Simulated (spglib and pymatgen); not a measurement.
# Zr3Ti2Si3 structure problem

An unreduced description of a crystal follows.

```cif
data_Si6Ti4Zr6
_chemical_formula_sum 'Si6 Ti4 Zr6'
_space_group_name_H-M_alt 'P 1'
_space_group_IT_number 1
_cell_length_a 5.32790
_cell_length_b 14.51339
_cell_length_c 7.79427
_cell_angle_alpha 36.336
_cell_angle_beta 90.000
_cell_angle_gamma 68.463
loop_
_space_group_symop_operation_xyz
  'x, y, z'
loop_
_atom_site_label
_atom_site_type_symbol
_atom_site_fract_x
_atom_site_fract_y
_atom_site_fract_z
_atom_site_occupancy
Si1 Si 0.64569 0.21214 0.20304 1
Si2 Si 0.54345 0.81438 0.60080 1
Si3 Si 0.24793 0.60990 0.00976 1
Si4 Si 0.74793 0.60990 0.40752 1
Si5 Si 0.04345 0.81438 0.20304 1
Si6 Si 0.14569 0.21214 0.40752 1
Ti1 Ti 0.06236 0.54547 0.80528 1
Ti2 Ti 0.56236 0.54547 0.80528 1
Ti3 Ti 0.72902 0.87880 0.80528 1
Ti4 Ti 0.22902 0.87880 0.80528 1
Zr1 Zr 0.89326 0.46457 0.30042 1
Zr2 Zr 0.89812 0.95971 0.31014 1
Zr3 Zr 0.39812 0.95971 0.05771 1
Zr4 Zr 0.64569 0.21214 0.55285 1
Zr5 Zr 0.14569 0.21214 0.05771 1
Zr6 Zr 0.39326 0.46457 0.55285 1
```

Reduce this cell to its standard setting and name the space group.

Hexagonal, point group 6/mmm, Pearson symbol hP16; the primitive cell holds 16 atoms. Sites, in one of the equivalent choices of origin:

Space group P6₃/mcm (No. 193); a = b = 7.7943 Å, c = 5.3279 Å, α = β = 90.00°, γ = 120.00°

| atom | site | symmetry | x | y | z |
|---|---|---|---|---|---|
| Zr | 6g | m2m | 0.2524 | 0.2524 | 0.2500 |
| Ti | 4d | 3.2 | 0.3333 | 0.6667 | 0.0000 |
| Si | 6g | m2m | 0.6022 | 0.6022 | 0.2500 |

The structure is the DFT-relaxed one (GGA, GGA+U or r2SCAN) of Materials Project entry mp-1215386. (spglib and pymatgen; tolerance 0.01 Å.)
